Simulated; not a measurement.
Consider the formation energy of SrMoO3 (cubic perovskite, Pm-3m) from the elements. Reaction: Mo (bcc) + Sr (fcc) + 3/2 O2 (gas) → SrMoO3 (cubic perovskite). The sign is products less reactants. The value is per atom of the solid.

SrMoO3 (cubic perovskite, Pm-3m), 5 atoms in the cell; spin state with PBE: run without spin, k-point mesh 8×8×8 on the run's own vectors.
MoSrO₃ is taken in the cubic space group Pm-3m (No. 221), the cubic perovskite structure, Pearson symbol cP5. Lattice parameters: a = b = c = 3.996 Å, α = β = γ = 90.00°. Sr on 1b is coordinated by 12 O at 2.825 Å (cuboctahedral). Mo on 1a is coordinated by 6 O at 1.998 Å (octahedral). O on 3d is surrounded by 2 Mo at 1.998 Å and 4 Sr at 2.825 Å (octahedral). (Neighbours: up to the widest gap in distance over summed covalent radii, below 1.35, at either atom; cation-cation and far metal-metal contacts left out.)

Mo (bcc, Im-3m), 1 atom in the cell; spin state with PBE: run without spin, k-point mesh 26×26×26 on the run's own vectors. Conventional cell: a = 3.1612 Å, b = 3.1612 Å, c = 3.1612 Å, α = 90.00°, β = 90.00°, γ = 90.00°.

Sr (fcc, Fm-3m), 1 atom in the cell, k-point mesh 18×18×18 on the run's own vectors. Conventional cell: a = 6.0386 Å, b = 6.0386 Å, c = 6.0386 Å, α = 90.00°, β = 90.00°, γ = 90.00°.

An isolated O2 molecule (triplet) in a box of 11 × 11 × 13 Å.

Plane-wave PAW calculations with the program, its PAW set soft_1, cutoff 420 eV. The structures are at rest with PBE; other levels are single points on them. Neutral cells; Fermi-Dirac smearing of at most 0.10 eV in the solids, energies taken to zero width. The lattices are those relaxed with PBE, so at other levels the solids can be strained. Space groups of crystals are read within 0.01 Å. Static lattices, no vibrational contributions. No structure search was made; lower ones may exist. No Hubbard U is applied.

### Question
What value does LDA give?

### Answer
-2.79 eV/atom, for Mo (bcc) + Sr (fcc) + 3/2 O2 (gas) → SrMoO3 (cubic perovskite).
